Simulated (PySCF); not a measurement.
These are PBE-D3(BJ)/def2-TZVP // PBE0-D3(BJ)/def2-TZVP (PySCF) values and carry that method's errors. Gas-phase values, no solvent. 

Reference species (SMILES): `C(#C)C1C=C1` (neutral, multiplicity 1).

```json
{
  "HOMO–LUMO gap": "4.71 eV",
  "dipole_moment": "1.22 D",
  "LUMO": "-1.35 eV",
  "HOMO": "-6.06 eV"
}
```

After one change: the HOMO–LUMO gap stays essentially unchanged; the dipole moment goes up by 0.19 D; the LUMO hardly moves; the HOMO hardly moves.

Q: What was changed between the two runs? The new species is one of these.
A. `C#CC=C=C`
B. `C#CC#CC`
C. `C#CCC#C`
D. `C#CC1=CC1`

A: B, `C#CC#CC`
